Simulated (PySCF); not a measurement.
Gas-phase reaction: 3 BH₂ + 3 F = B₂H₆ + BF₃

Energies from PySCF, thermal terms from the rigid-rotor harmonic-oscillator model, ideal gas at 1 bar. S°(298 K) at PBE0/def2-TZVP differs from the NASA 1993 table for BH₂ (+14 J/mol/K); whether the harmonic model or the table's entry is off was not settled. † marks an energy on the PBE0/def2-TZVP geometry and frequencies. MP2 freezes the core. Open shells (unrestricted): BH₂ (multiplicity 2), F (multiplicity 2, electronic degeneracy 6); the rest are closed-shell singlets. Spin-orbit splitting is ignored; it lowers the true energy and changes the entropy of F. MP2 isn't extrapolated to the basis-set limit; its ΔH°(298 K) is -2303.2 kJ in def2-SVP and -2350.0 kJ in def2-TZVPP. The harmonic model lacks anharmonicity and excited electronic states, which grow with temperature; levels with a mode under 35 cm⁻¹ are left out.

ΔH° and ΔS° at 298 K: BLYP/def2-TZVP† -2254 kJ, -576 J/K; HF/def2-TZVP† -1678 kJ, -576 J/K; M06-2X/def2-TZVP† -2301 kJ, -576 J/K; MP2/def2-SVP† -2303 kJ, -576 J/K; LDA/def2-TZVP† -2708 kJ, -576 J/K.

**Question.** With the heat capacities included, give log10 K (1 bar) at 500, 800, 1400, 1600, 2000 K from BLYP/def2-TZVP†, HF/def2-TZVP†, M06-2X/def2-TZVP†, MP2/def2-SVP†, LDA/def2-TZVP†.

**Answer.** 
```tsv
T (K)	BLYP/def2-TZVP†	HF/def2-TZVP†	M06-2X/def2-TZVP†	MP2/def2-SVP†	LDA/def2-TZVP†
500	205.1	144.9	209.9	210.2	252.5
800	116.3	78.7	119.4	119.6	146.0
1400	53.0	31.5	54.7	54.8	69.9
1600	42.5	23.7	44.0	44.1	57.3
2000	27.8	12.7	29.0	29.0	39.6
```
